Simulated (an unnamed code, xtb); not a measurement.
PBE against PBE0 for Ga(Me)3(NH3), multiplicity 1. Each level is taken at its own relaxed geometries (xtb for GFN2-xTB; the unnamed code for the rest; where no basis is named, def2-TZVP; DFT functionals carry a dispersion term only where D3 is named).

The structure compared is the lowest at PBE0 among those that both levels reach and that pass the checks made (modes over 15 cm⁻¹, clear bonding, no singlet with degenerate open orbitals and, where defined, T1 under 0.022 for singlets or 0.03 for open shells and <S²> within 0.1 of the pure value). Its geometry at PBE0:

```xyz
17

Ga    -0.2301     0.1241     0.1992
C      0.0839     2.0645    -0.1563
H      1.0950     2.3797     0.1196
H     -0.6090     2.6736     0.4321
H     -0.0780     2.3266    -1.2064
C      0.4339    -0.6262     1.9272
H      1.4409    -0.2756     2.1733
H      0.4464    -1.7204     1.9282
H     -0.2185    -0.3165     2.7492
C     -1.8349    -0.7274    -0.6313
H     -2.7409    -0.4302    -0.0946
H     -1.7908    -1.8203    -0.5965
H     -1.9723    -0.4270    -1.6746
N      1.3045    -0.7043    -1.1288
H      1.3047    -1.7172    -1.0909
H      2.2262    -0.3788    -0.8608
H      1.1384    -0.4249    -2.0889
```
Charge 0, spin multiplicity 1.

```tsv
quantity	GFN2-xTB	PBE	PBE0	PBE − PBE0
mean C–Ga bond (Å)	2.038	2.010	1.998	+0.013
mean C–H bond (Å)	1.094	1.101	1.094	+0.007
mean N–Ga bond (Å)	2.246	2.224	2.192	+0.032
mean N–H bond (Å)	1.016	1.022	1.014	+0.009
highest mode (cm⁻¹)	3404	3506	3623	-117
harmonic zero-point energy (kcal/mol)	86.60	88.28	90.91	-2.63
```

The ab initio and DFT runs are restricted. Only some starts were tried; other isomers or loose complexes may lie lower. Modes are matched by rank, not by symmetry. 

PBE0 is itself an approximate functional, so these are differences between two approximations. Differences are taken before rounding.
Bonds are judged by distance (1.2 times the sum of covalent radii, 1.32 for bridging hydrogen, 1.5 where pieces are held stiffly; atoms across a flat four-ring of two O, N, S or halogen bridges, and doubly bridged s-block atoms, are not joined).
